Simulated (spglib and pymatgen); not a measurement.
```xyz
28
Lattice="-6.0349 6.0349 6.0349 6.0349 -6.0349 6.0349 6.0349 6.0349 -6.0349" Properties=species:S:1:pos:R:3 pbc="T T T"
La     1.5087     1.3616     4.3790
La     1.6559    -1.5087     7.3965
La    -1.5087     4.6733     4.3790
La     4.3790     1.5087     1.3616
La     1.5087    -1.3616     1.6559
La     1.6559     1.5087    -1.3616
La    -1.5087     7.3965     1.6559
La     4.3790    -1.5087     4.6733
La     7.3965     1.6559    -1.5087
La     1.3616     4.3790     1.5087
La    -1.3616     1.6559     1.5087
La     4.6733     4.3790    -1.5087
P      1.5087     1.5087     1.5087
P      1.5087    -1.5087     4.5262
P     -1.5087     4.5262     1.5087
P      4.5262     1.5087    -1.5087
Br     7.5436     1.4192     1.5983
Br     1.5983     4.5262     4.6157
Br     4.5262     4.6157     1.5983
Br     4.4366     7.5436    -1.4192
Br     7.5436    -1.4192     4.4366
Br     1.5983     7.5436     1.4192
Br     4.5262     7.4541     4.4366
Br     4.4366     4.5262     7.4541
Br     4.6157     1.5983     4.5262
Br    -1.4192     4.4366     7.5436
Br     1.4192     1.5983     7.5436
Br     7.4541     4.4366     4.5262
```

Task: Determine the space group and list the independent atoms.

Result: Cubic, point group 432, Pearson symbol cI56; the primitive cell holds 28 atoms. Sites, in one of the equivalent choices of origin:

Space group I4₁32 (No. 214); a = b = c = 12.0698 Å, α = β = γ = 90.00°

```tsv
atom	site	symmetry	x	y	z
La	24g	..2	0.1128	0.3628	0.1250
P	8a	.32	0.1250	0.1250	0.1250
Br	24h	..2	0.1176	0.1324	0.6250
```

The structure is the DFT-relaxed one (GGA, GGA+U or r2SCAN) of Materials Project entry mp-1210981. Worked out with spglib and pymatgen to 0.01 Å.
